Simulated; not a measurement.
Potential energy curve for SeH, doublet.

Levels: NEVPT2 = SC NEVPT2 on CASSCF(7,5)/aug-cc-pVDZ, cores with 3d frozen; UKS-PBE = unrestricted PBE/aug-cc-pVDZ; UCCSD(T) = CCSD(T) on UHF/aug-cc-pVDZ, cores with 3d frozen; MRCISD+Q = FIC MRCISD+Q on CASSCF(7,5)/aug-cc-pVDZ, cores with 3d frozen; NEVPT4(SD) = FIC NEVPT4(SD) on CASSCF(7,5)/aug-cc-pVDZ, cores with 3d frozen run with an electronic-structure code; UKS-CAM-B3LYP = unnamed code with unrestricted CAM-B3LYP/aug-cc-pVDZ; UCCSDT(Q) = CCSDT(Q) on UHF/aug-cc-pVDZ, cores with 3d frozen; FCI = full CI/aug-cc-pVDZ, cores with 3d frozen.

Cost and accuracy over the 22 points of the scan, with FCI as yardstick. Costs are rough ratios of core time on shared cores, each with its mean field (Kohn-Sham runs search longer for lower solutions than correlated ones do); the miss is the largest error against full CI of the curve after the mean shift, in kcal/mol.

Which of them comes closest to FCI within 2 times the cost of the cheapest?

MRCISD+Q, 0.3 kcal/mol off at most.

```
level          relative cost  largest error
-------------  -------------  -------------
NEVPT2                     1            1.6
UKS-PBE                    1            3.6
UCCSD(T)                   1            1.9
MRCISD+Q                   1            0.3
NEVPT4(SD)                 1            0.4
UKS-CAM-B3LYP              1            4.8
UCCSDT(Q)                  5            0.2
```

Costs within a factor of two of each other count as equal.

The unrestricted determinant behind UKS-PBE is spin-contaminated at 2.42 to 5.13 Å (<S²> up to 1.8, against 0.75 for a pure doublet). The unrestricted determinant behind UCCSD(T), UCCSDT(Q) is spin-contaminated at 1.88 to 5.13 Å (<S²> up to 1.8, against 0.75 for a pure doublet). The unrestricted determinant behind UKS-CAM-B3LYP is spin-contaminated at 2.23 to 5.13 Å (<S²> up to 1.8, against 0.75 for a pure doublet).
